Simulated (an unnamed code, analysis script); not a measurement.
Records of electronic-structure calculations.

## Cr: moments against volume

Symmetry: Im-3m, No. 229, cubic system. The conventional cell has a = 2.969 Å, b = 2.969 Å, c = 2.969 Å, α = 90.00°, β = 90.00°, γ = 90.00°. Nearest to Cr lie 8 Cr at 2.57 Å.

```
method                        : PBEsol, PAW (harder files); collinear runs of a cell scaled along its periodic directions, from three starts (and 3 further levels or steps)
program                       : the unnamed code and analysis script 1
settings of one run           : cutoff 930 eV, 14×14×14 k-mesh, Fermi-Dirac occupations, smearing width 0.1 eV, starting moments 2.5 -2.5 μB
notes                         : The program’s warnings: stress SCF threshold loose. It rises fastest, by 1.0 μB between 0.86 and 0.93; the grid is too coarse to tell a step from a steep rise. Both magnetic starts, which share one pattern of signs, end on one state at every size; other orders were not tried. The cell’s shape and the atoms were not relaxed.
lowest run                    : factor 0.86, initial moments
largest moment, initial start : 0 μB at 0.7 to 2.76 μB at 1.25
gain by magnetism             : 0.0 to 381.1 meV/atom
```

From a factor of 0.7 to 1.25 the largest moment goes from 0 to 2.76 μB. The moment is lost at factors of 0.86 or less among those run.

Measured cost of this study's runs, whether or not they are used above (unnamed code, Cr, 2 atoms, cutoff 930 eV), on shared hosts:

| run | level | k-mesh | hardware | runs | wall time |
| --- | --- | --- | --- | --- | --- |
| SCF | PBEsol, spin-polarised | 9×9×9 | 2 threads of Arm Neoverse V1 | 1 | 17 s |
| SCF, from a saved state | PBEsol, spin-polarised | 13×13×13 | 2 threads of Arm Neoverse V1 | 1 | 36 s |
| SCF | PBEsol, spin-polarised | 14×14×14 | 1 thread of Arm Neoverse V1 | 16 | 18 s to 3.8 min each |
| SCF | PBEsol | 14×14×14 | 1 thread of Arm Neoverse V1 | 8 | 7.9 to 14 s each |

Each time is that of one step. Some steps read the files of earlier runs, which need not all be listed here.

[Logs and program files are shortened in this print: banners, set-up blocks, solver, clock and traceback lines can be left out without a mark of their own.]

[Logs are printed without paths, hosts, clocks, repeated set-up lines and the standing remarks that a program may print on its own settings, such as how far it seeks lower states.]

[Hosts, paths, dates, database ids (printed as entryN), source tags and the programs' standing remarks are cut or masked in the printed files.]
